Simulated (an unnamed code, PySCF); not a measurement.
Gas-phase reaction (SMILES): CCCO[SiH2]N + 2 C (CH4) + O (H2O) + [SiH4] (SiH4) -> 2 CC (C2H6) + CO (CH4O) [methanol] + N[SiH3] + O[SiH3] [hydroxysilane]; bond separation energy.

Structures are relaxed separately at B3LYP-D3(BJ)/def2-TZVP in the unnamed code, one conformer each, not searched for the lowest. Cores are frozen in the correlated levels unless marked. No spin-orbit coupling. No relativistic terms. Basis-set limits of correlation are two-point, X^-3; Hartree-Fock from the larger set. [CCSD(T)-MP2]/basis is that difference in the basis named. Thermal terms are rigid-rotor harmonic-oscillator values from B3LYP-D3(BJ) frequencies (unnamed code or PySCF) at 298.15 K and 1 atm. 1 Eh = 627.5095 kcal/mol.

| species | E, RI-MP2/CBS(cc-pV(T+d)Z,cc-pV(Q+d)Z)+[CCSD(T)-MP2]/cc-pV(T+d)Z (unnamed code) (Eh) | E, B3LYP-D3(BJ)/def2-TZVPD (unnamed code + dftd3) (Eh) | H - E (Eh) |
|---|---|---|---|
| CCCO[SiH2]N | -539.80009 | -540.64258 | 0.15255 |
| C (CH4) | -40.46125 | -40.53958 | 0.04840 |
| CC (C2H6) | -79.71807 | -79.86964 | 0.07887 |
| CO (CH4O) | -115.61425 | -115.78119 | 0.05533 |
| N[SiH3] | -346.80066 | -347.33613 | 0.05540 |
| O (H2O) | -76.37659 | -76.46738 | 0.02495 |
| O[SiH3] | -366.68646 | -367.23056 | 0.04319 |
| [SiH4] (SiH4) | -291.46100 | -291.91976 | 0.03520 |

Problem. Work out ΔE and ΔH at 298.15 K at the first level, then ΔH at the second.

Solution. 
1. ΔE = [2×(-79.71807) + (-115.61425) + (-346.80066) + (-366.68646)] - [(-539.80009) + 2×(-40.46125) + (-76.37659) + (-291.46100)] = 0.02267 Eh = 14.2 kcal/mol at RI-MP2/CBS(cc-pV(T+d)Z,cc-pV(Q+d)Z)+[CCSD(T)-MP2]/cc-pV(T+d)Z.
2. The terms H - E add up to 0.00216 Eh, so ΔH = (0.02267 + (0.00216))×627.5095 = 15.6 kcal/mol.
3. At B3LYP-D3(BJ)/def2-TZVPD the same steps give ΔE = 13.6 and ΔH = 15.0 kcal/mol, a shift of -0.6 from the first level.
4. These values are not checked against measurement here, since the tables used lack a sound gas-phase enthalpy of formation for at least one species.
